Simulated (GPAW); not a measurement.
# Work function of S/Ir(111) at several levels, part 2 of 2

How far do functional and basis move the work function of S/Ir(111)?

GPAW 26.7.0; GPAW, PAW setups; slab in vacuum, relaxation (the session's first sound run).

So far, upper work function (eV): step 2 (relaxation, PBE, GPAW) 4.28; step 3 (the slab's potential, PBE, GPAW) 4.28; step 4 (self-consistent run: xc = "revPBE") 4.17; step 5 (self-consistent run: xc = "LDA") 4.54; step 6 (self-consistent run: xc = "RPBE") 4.17.

## 7. OptPBE vdW: xc = "optPBE-vdW"

The same geometry under optPBE-vdW, to see how far the functional moves the levels against the vacuum (the van der Waals functionals take revPBE setups).

Contents of run.py:

```python
import json
import numpy as np
from ase import Atoms
from gpaw import GPAW, PW

slab = Atoms(
    ['Ir', 'Ir', 'Ir', 'Ir', 'S'],
    positions=[
        [0.00000, 0.00000, 8.00000],
        [1.35765, 0.78384, 10.21703],
        [2.71529, 1.56767, 12.43096],
        [-0.00000, -0.00000, 14.72963],
        [1.35765, 0.78384, 16.59142]],
    cell=[[2.71529, 0.0, 0.0], [1.35765, 2.35151, 0.0], [0.0, 0.0, 24.64169]],
    pbc=[True, True, False])

slab.calc = GPAW(mode=PW(400), xc='optPBE-vdW', kpts={'size': (13, 13, 1), 'gamma': True},
                 occupations={'name': 'fermi-dirac', 'width': 0.1}, nbands='160%',
                 convergence={'density': 1e-05}, maxiter=200,
                 poissonsolver={'dipolelayer': 'xy'},
                 symmetry={'tolerance': 1e-3}, txt='slab.txt')
result = {}
energy = slab.get_potential_energy()
fermi = slab.calc.get_fermi_level()
v = slab.calc.get_electrostatic_potential().mean((0, 1)) - fermi
n = slab.calc.get_pseudo_density().mean((0, 1))
L = slab.cell[2, 2]
z = np.arange(len(v)) * L / len(v)
low, high = slab.positions[:, 2].min(), slab.positions[:, 2].max()
below, above = np.interp([low - 5.8, high + 5.8], z, v)
slopes = [np.interp(x, z, np.gradient(v, z)) for x in (low - 5.8, high + 5.8)]
eps = np.array([[slab.calc.get_eigenvalues(k, s) for k in range(len(slab.calc.get_ibz_k_points()))]
                for s in range(slab.calc.get_number_of_spins())]) - fermi
top, bottom = eps[eps < 0].max(), eps[eps > 0].min()
dipole = slab.get_dipole_moment()[2]
print(f'energy {energy:.4f} eV, Fermi level {fermi:.4f} eV, dipole {dipole:.5f} e A')
print(f'potential 5.8 A off the faces, from the Fermi level: lower {below:.4f} eV, upper {above:.4f} eV')
print(f'slope of the potential there: lower {slopes[0]:.5f}, upper {slopes[1]:.5f} eV/A')
print(f'nearest levels on the mesh: {top:.4f} and {bottom:.4f} eV')
print('magnetic moment', round(slab.get_magnetic_moment(), 3))
result.update(energy=energy, fermi=fermi, dipole=dipole, below=below, above=above, slopes=slopes, edges=[top, bottom],
              z=z.tolist(), v=v.tolist(), n=n.tolist(), positions=slab.positions.tolist(),
              forces=slab.get_forces(apply_constraint=False).tolist(), moments=slab.get_magnetic_moments().tolist())
json.dump(result, open('result.json', 'w'))
```

On the command line:

```bash
$ OMP_NUM_THREADS=1 OPENBLAS_NUM_THREADS=1 python run.py
```

Output:

```text
energy -110.1719 eV, Fermi level 3.5078 eV, dipole 0.03959 e A
potential 5.8 A off the faces, from the Fermi level: lower 5.6168 eV, upper 4.5024 eV
slope of the potential there: lower 0.00000, upper -0.00042 eV/A
nearest levels on the mesh: -0.0122 and 0.0093 eV
magnetic moment 0.0
```

The job ended after 2.1 min (1 thread of Intel Xeon Platinum 8375C at 2.90GHz (Ice Lake), shared host; peak memory 0.35 GiB).

This step gave:

| Property | Result |
| --- | --- |
| dipole along the normal | 0.03959 e·Å |
| levels nearest the Fermi level on the mesh | -0.01219, 0.009297 eV from the Fermi level |
| upper work function | 4.502 eV |
| lower work function | 5.617 eV |

Electrostatic potential energy of an electron (without an applied field's), less the Fermi level, planar mean against z:

| z (Å) | electrostatic potential energy of an electron (without an applied field's), less the Fermi level, planar mean (eV) |
| --- | --- |
| 0.0 | 5.06 |
| 0.5 | 5.62 |
| 1.0 | 5.62 |
| 1.5 | 5.62 |
| 2.0 | 5.62 |
| 2.5 | 5.62 |
| 3.0 | 5.62 |
| 3.5 | 5.62 |
| 4.0 | 5.61 |
| 4.5 | 5.61 |
| 5.0 | 5.58 |
| 5.5 | 5.50 |
| 6.0 | 5.21 |
| 6.5 | 4.14 |
| 7.0 | 0.0284 |
| 7.5 | -14.4 |
| 8.0 | -30.6 |
| 8.5 | -14.9 |
| 9.0 | -2.25 |
| 9.5 | -7.57 |
| 10.0 | -27.1 |
| 10.5 | -24.7 |
| 11.0 | -5.87 |
| 11.5 | -3.15 |
| 12.0 | -18.2 |
| 12.5 | -30.5 |
| 13.0 | -12.4 |
| 13.5 | -1.63 |
| 14.0 | -7.19 |
| 14.5 | -26.8 |
| 15.0 | -25.8 |
| 15.5 | -7.55 |
| 16.0 | -7.97 |
| 16.5 | -27.0 |
| 17.0 | -12.7 |
| 17.5 | 0.575 |
| 18.0 | 3.68 |
| 18.5 | 4.32 |
| 19.0 | 4.46 |
| 19.5 | 4.49 |
| 20.0 | 4.50 |
| 20.5 | 4.50 |
| 21.0 | 4.50 |
| 21.5 | 4.50 |
| 22.0 | 4.50 |
| 22.5 | 4.50 |
| 23.0 | 4.50 |
| 23.5 | 4.50 |
| 24.0 | 4.50 |
| 24.5 | 4.83 |

The upper face's work function is 4.502 eV, against 4.276 eV in the first plane-wave PBE run at this geometry.

## 8. Self-consistent run: xc = "vdW-DF2"

The same geometry under vdW-DF2, to see how far the functional moves the levels against the vacuum (the van der Waals functionals take revPBE setups).

Edit run.py of step 7 so:

```diff
@@ -16,3 +16,3 @@
 
-slab.calc = GPAW(mode=PW(400), xc='optPBE-vdW', kpts={'size': (13, 13, 1), 'gamma': True},
+slab.calc = GPAW(mode=PW(400), xc='vdW-DF2', kpts={'size': (13, 13, 1), 'gamma': True},
                  occupations={'name': 'fermi-dirac', 'width': 0.1}, nbands='160%',
```

Output:

```text
energy -686.6690 eV, Fermi level 3.5729 eV, dipole 0.03803 e A
potential 5.8 A off the faces, from the Fermi level: lower 5.6876 eV, upper 4.6178 eV
slope of the potential there: lower -0.00003, upper -0.00038 eV/A
nearest levels on the mesh: -0.0014 and 0.0205 eV
magnetic moment 0.0
```

The job ended after 2 min (1 thread; peak memory 0.35 GiB).

Numbers from this step:

| Property | Result |
| --- | --- |
| dipole along the normal | 0.03803 e·Å |
| levels nearest the Fermi level on the mesh | -0.001421, 0.02047 eV from the Fermi level |
| upper work function | 4.618 eV |
| lower work function | 5.688 eV |

The upper face's work function is 4.618 eV, against 4.276 eV in the first plane-wave PBE run at this geometry.

## 9. Real-space grid: mode = "fd"

A real-space grid is a second complete basis, so it checks the plane-wave result.

Edit run.py of step 8 so:

```diff
@@ -3,3 +3,3 @@
 from ase import Atoms
-from gpaw import GPAW, PW
+from gpaw import GPAW
 
@@ -16,3 +16,3 @@
 
-slab.calc = GPAW(mode=PW(400), xc='vdW-DF2', kpts={'size': (13, 13, 1), 'gamma': True},
+slab.calc = GPAW(mode='fd', h=0.18, xc='PBE', kpts={'size': (13, 13, 1), 'gamma': True},
                  occupations={'name': 'fermi-dirac', 'width': 0.1}, nbands='160%',
```

Output:

```text
energy -39.9235 eV, Fermi level -4.8675 eV, dipole 0.04214 e A
potential 5.8 A off the faces, from the Fermi level: lower 5.4628 eV, upper 4.2721 eV
slope of the potential there: lower -0.00003, upper 0.00000 eV/A
nearest levels on the mesh: -0.0023 and 0.0014 eV
magnetic moment 0.0
```

Wall time 7.5 min (1 thread); peak memory 0.69 GiB.

This step gave:

* dipole along the normal: 0.04214 e·Å
* levels nearest the Fermi level on the mesh: -0.002284, 0.001391 eV from the Fermi level
* upper work function: 4.272 eV
* lower work function: 5.463 eV

The electrostatic potential energy of an electron (without an applied field's), less the Fermi level, planar mean oscillates, so the rows of the table below give means over windows of 2.26 Å about each position, cut where the curve ends. Its maxima inside the range that stand out by 2 % of the span (Å: eV): 9.1: -1.81, 11.3: -2.04, 13.6: -1.29, 15.8: -4.96. Its minima: 8.0: -30.8, 10.2: -31.4, 12.4: -31.3, 14.8: -31.6, 16.6: -28.5.

Table of electrostatic potential energy of an electron (without an applied field's), less the Fermi level, planar mean by z; means over each step:

| z (Å) | electrostatic potential energy of an electron (without an applied field's), less the Fermi level, planar mean (eV) |
| --- | --- |
| 1.13 | 5.45 |
| 3.39 | 5.46 |
| 5.65 | 4.98 |
| 7.91 | -13.6 |
| 10.17 | -14.7 |
| 12.43 | -14.5 |
| 14.69 | -15.2 |
| 16.95 | -9.78 |
| 19.21 | 4.19 |
| 21.47 | 4.27 |
| 23.73 | 4.27 |

The upper face's work function is 4.272 eV, against 4.276 eV in the first plane-wave PBE run at this geometry.

## 10. Atomic orbitals: mode = "lcao"

Atom-centred orbitals end a few angstrom from the surface, which tests how much the density's tail matters.

Edit run.py of step 9 so:

```diff
@@ -16,4 +16,4 @@
 
-slab.calc = GPAW(mode='fd', h=0.18, xc='PBE', kpts={'size': (13, 13, 1), 'gamma': True},
-                 occupations={'name': 'fermi-dirac', 'width': 0.1}, nbands='160%',
+slab.calc = GPAW(mode='lcao', basis='dzp', h=0.18, xc='PBE', kpts={'size': (13, 13, 1), 'gamma': True},
+                 occupations={'name': 'fermi-dirac', 'width': 0.1}, nbands='120%',
                  convergence={'density': 1e-05}, maxiter=200,
```

Output:

```text
energy -38.0369 eV, Fermi level -4.8896 eV, dipole 0.04439 e A
potential 5.8 A off the faces, from the Fermi level: lower 5.5168 eV, upper 4.2623 eV
slope of the potential there: lower -0.00000, upper -0.00000 eV/A
nearest levels on the mesh: -0.0163 and 0.0056 eV
magnetic moment 0.0
```

It took 18 min on 1 thread; peak memory 0.32 GiB.

This step gave:

| Property | Result |
| --- | --- |
| dipole along the normal | 0.04439 e·Å |
| levels nearest the Fermi level on the mesh | -0.01626, 0.005615 eV from the Fermi level |
| upper work function | 4.262 eV |
| lower work function | 5.517 eV |

The electrostatic potential energy of an electron (without an applied field's), less the Fermi level, planar mean oscillates, so the rows of the table below give means over windows of 2.26 Å about each position, cut where the curve ends. Its maxima inside the range that stand out by 2 % of the span (Å: eV): 9.1: -1.91, 11.3: -2.08, 13.6: -1.25, 15.8: -5.20. Its minima: 8.0: -30.9, 10.2: -31.5, 12.4: -31.3, 14.8: -31.7, 16.6: -28.6.

The electrostatic potential energy of an electron (without an applied field's), less the Fermi level, planar mean by z; means over each step:

z (Å), electrostatic potential energy of an electron (without an applied field's), less the Fermi level, planar mean (eV) and a bar from the least value:
```
     1.13        5.5 ##############################
     3.39        5.5 ##############################
     5.65        5.1 #############################
     7.91      -13.7 ##
    10.17      -14.7 #
    12.43      -14.6 #
    14.69      -15.3 
    16.95       -9.8 ########
    19.21        4.2 ############################
    21.47        4.3 ############################
    23.73        4.3 ############################
```

The upper face's work function is 4.262 eV, against 4.276 eV in the first plane-wave PBE run at this geometry.

## 11. The ladder

Times are for 1 thread of Intel Xeon Platinum 8375C at 2.90GHz (Ice Lake), shared host. The series side by side:

| no. | run | upper work function (eV) | lower work function (eV) | time | memory (GiB) |
| --- | --- | --- | --- | --- | --- |
| 1 | pw | 4.276 | 5.462 | 92 s | 0.23 |
| 2 | revPBE | 4.172 | 5.330 | 93 s | 0.23 |
| 3 | LDA | 4.544 | 5.819 | 93 s | 0.23 |
| 4 | RPBE | 4.169 | 5.311 | 1.9 min | 0.23 |
| 5 | optPBE vdW | 4.502 | 5.617 | 2.1 min | 0.35 |
| 6 | vdW DF2 | 4.618 | 5.688 | 2 min | 0.35 |
| 7 | fd | 4.272 | 5.463 | 7.5 min | 0.69 |
| 8 | lcao | 4.262 | 5.517 | 18 min | 0.32 |

## 12. Side by side

Results and costs are gathered.

This step: comparison of work functions, dipole and cost (GPAW 26.7.0).

Ladder, by row:

| step | code | work function, upper (eV) | work function, lower (eV) | dipole (e Å) | wall time (s) | peak memory (GiB) | threads |
| --- | --- | --- | --- | --- | --- | --- | --- |
| pw | GPAW | 4.276 | 5.462 | 0.04213 | 91.73 | 0.23 | 1 |
| revPBE | GPAW | 4.172 | 5.33 | 0.04114 | 92.74 | 0.23 | 1 |
| LDA | GPAW | 4.544 | 5.819 | 0.04527 | 93.1 | 0.23 | 1 |
| RPBE | GPAW | 4.169 | 5.311 | 0.04054 | 111.4 | 0.23 | 1 |
| optPBE-vdW | GPAW | 4.502 | 5.617 | 0.03959 | 123.9 | 0.35 | 1 |
| vdW-DF2 | GPAW | 4.618 | 5.688 | 0.03803 | 121 | 0.35 | 1 |
| fd | GPAW | 4.272 | 5.463 | 0.04214 | 451.7 | 0.69 | 1 |
| lcao | GPAW | 4.262 | 5.517 | 0.04439 | 1075 | 0.32 | 1 |

## 13. A changed run

One more run, with changed settings.

This step: GPAW, PAW setups; slab in vacuum (GPAW 26.7.0).

Edit run.py of step 10 so:

```diff
@@ -3,3 +3,3 @@
 from ase import Atoms
-from gpaw import GPAW
+from gpaw import GPAW, PW
 
@@ -16,5 +16,5 @@
 
-slab.calc = GPAW(mode='lcao', basis='dzp', h=0.18, xc='PBE', kpts={'size': (13, 13, 1), 'gamma': True},
-                 occupations={'name': 'fermi-dirac', 'width': 0.1}, nbands='120%',
-                 convergence={'density': 1e-05}, maxiter=200,
+slab.calc = GPAW(mode=PW(400), xc='PBE', kpts={'size': (13, 13, 1), 'gamma': True},
+                 occupations={'name': 'fermi-dirac', 'width': 0.1}, nbands='160%',
+                 convergence={'density': 1e-05}, maxiter=3,
                  poissonsolver={'dipolelayer': 'xy'},
```

Output:

```text
gpaw.KohnShamConvergenceError
```

Run time: 15 s. Hardware: 1 thread; peak memory 0.23 GiB.

No converged result was reached; the numbers in the log don't describe the system.

The fault put into the input: too few SCF iterations (maxiter = 3).

## 14. Results

```json
{"work function, upper and lower face": "4.276 and 5.462 eV", "dipole along the normal": "0.0421 e Å"}
```

**Reading.** With plane waves and PBE the work function is 4.28 eV on the upper face and 5.46 eV on the lower. The two faces differ by 1.2 eV, the step that the slab's dipole makes (e p/(ε0 A) gives 1.2 eV), so the dipole layer is needed. Over the sound runs of the table the upper face's work function spans 4.169 (RPBE) to 4.618 eV (vdW-DF2). The cell of 6.39 Å² holds one S, started on one chosen site; other sites and coverages weren't tried. The in-plane lattice was kept as typed, which isn't the functional's own and leaves some strain; spin-orbit coupling and temperature are left out.

[Logs are printed without paths, hosts, clocks, repeated set-up lines and the standing remarks that a program may print on its own settings, such as how far it seeks lower states.]

[Hosts, paths, dates, database ids (printed as entryN), source tags and the programs' standing remarks are cut or masked in the printed files.]
